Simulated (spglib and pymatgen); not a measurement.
**RbBi3Se5: one structure**

RbBi₃Se₅: orthorhombic, a = 22.1801 Å, b = 4.1664 Å, c = 12.4648 Å, α = 90.00°, β = 90.00°, γ = 90.00°.

Compute d for (0 1 -1) and (3 0 -2) and their interplanar angle.

d(0 1 -1) = 3.952 Å, d(3 0 -2) = 4.765 Å, angle between normals 76.0°; both lie in the zone [-2 -3 -3].

Compute d for (131) and (2 1 -2) and their interplanar angle.

d(131) = 1.378 Å, d(2 1 -2) = 3.306 Å, angle between normals 41.7°; both lie in the zone [-7 4 -5].

Give the spacings of the planes (313) and (-2 3 -1) and the angle between them.

d(313) = 2.734 Å, d(-2 3 -1) = 1.370 Å, angle between normals 58.1°; both lie in the zone [-10 -3 11].

Coordinates from mp-1209327 of the Materials Project (computed, not measured). Analysis: spglib and pymatgen, 0.01 Å.
